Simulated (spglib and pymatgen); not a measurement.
# SrHo2CuO5 in Pnma

Space group Pnma (No. 62); a = 12.0447 Å, b = 5.6206 Å, c = 7.1491 Å, α = β = γ = 90.00°

```csv
atom,site,symmetry,x,y,z
Sr,4c,.m.,0.0882,0.7500,0.0790
Ho,4c,.m.,0.0733,0.2500,0.3948
Ho,4c,.m.,0.2865,0.2500,0.1133
Cu,4c,.m.,0.1626,0.2500,0.7796
O,4c,.m.,0.0944,0.2500,0.0758
O,8d,1,0.2243,0.5048,0.3503
O,8d,1,0.0670,0.0066,0.6634
```

Question: How many optical modes are there at Γ, of which symmetry, and which show in IR and Raman spectra?

Answer: Point group mmm, 36 atoms in the primitive cell, 108 modes. Γ = 16Ag + 11B1g + 16B2g + 11B3g + 11Au + 16B1u + 11B2u + 16B3u. Acoustic: B1u + B2u + B3u. IR active: 15B1u + 10B2u + 15B3u. Raman active: 16Ag + 11B1g + 16B2g + 11B3g. Silent: 11Au. (Labels as in phonopy's character tables, standard setting.)

Question: Which tensor components does the point group allow?

Answer: 
| Property | Result |
|---|---|
| Point group | mmm |
| Centre of inversion | yes |
| Chiral (Sohncke) group | no |
| Spontaneous polarisation | forbidden |
| Dielectric tensor | 3 independent; non-zero ε11, ε22, ε33 |
| Piezoelectric tensor | all zero |
| Elastic tensor | 9 independent; non-zero C11, C12, C13, C22, C23, C33, C44, C55, C66 |

(Cartesian frame: a along x, b in the xy plane; Voigt indices.)

Coordinates from mp-17734 of the Materials Project (computed, not measured). By spglib and pymatgen, symprec 0.01 Å.
